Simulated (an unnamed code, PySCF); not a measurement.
Members of the series Al-XY, Y = fluoro; each row names its spin state. Isolated molecules, 0 K electronic values unless said otherwise. One relaxed conformer stands for each flexible species; it need not be the lowest. Strings in code marks are SMILES.

Quantity: adiabatic spin-state energy, in eV. HF references are unrestricted for open shells and restricted for singlets. The restricted reference of `[F][Al-][Cl]`, `[OH][Al-][F]`, `[NH2][Al-][F]`, `[F][Al-][SiH3]`, `[F][Al-][SH]`, `[C-]#[N+][Al-][F]` and `[F][AlH-]` is unstable towards unrestricted orbitals. Levels without diffuse functions put anions too high.

Level 1: frozen-core CCSD(T)/aug-cc-pVTZ // PBE0-D3(BJ)/def2-TZVPD (unnamed code)
Level 2: B3LYP/aug-cc-pVTZ // PBE0-D3(BJ)/def2-TZVPD (unnamed code)
Level 3: M06-2X/6-31G* // PBE0-D3(BJ)/def2-TZVPD (PySCF)
Level 4: SVWN5/6-31G* // PBE0-D3(BJ)/def2-TZVPD (PySCF)

```
species                                                   level 1  level 2  level 3  level 4
--------------------------------------------------------  -------  -------  -------  -------
`[F][AlH-]`: multiplicity 3 minus multiplicity 1                ?        ?     1.19     1.20
`[F][Al-][SiH3]`: multiplicity 3 minus multiplicity 1        1.05     1.10     1.14     1.14
`[F][Al-][SH]`: multiplicity 3 minus multiplicity 1          1.76        ?     1.85        ?
`[OH][Al-][F]`: multiplicity 3 minus multiplicity 1          1.86     1.82     2.08     2.18
`[C-]#[N+][Al-][F]`: multiplicity 3 minus multiplicity 1     1.79     1.78     1.88     1.88
`[F][Al-][Cl]`: multiplicity 3 minus multiplicity 1          1.95     1.97     2.13        ?
`[NH2][Al-][F]`: multiplicity 3 minus multiplicity 1            ?     1.69        ?     1.94
```

Question: What belongs in the gaps?

Answer: 
- `[F][AlH-]`: multiplicity 3 minus multiplicity 1, level 1: 1.08
- `[F][AlH-]`: multiplicity 3 minus multiplicity 1, level 2: 1.06
- `[F][Al-][SH]`: multiplicity 3 minus multiplicity 1, level 2: 1.76
- `[F][Al-][SH]`: multiplicity 3 minus multiplicity 1, level 4: 1.91
- `[F][Al-][Cl]`: multiplicity 3 minus multiplicity 1, level 4: 2.23
- `[NH2][Al-][F]`: multiplicity 3 minus multiplicity 1, level 1: 1.74
- `[NH2][Al-][F]`: multiplicity 3 minus multiplicity 1, level 3: 1.86
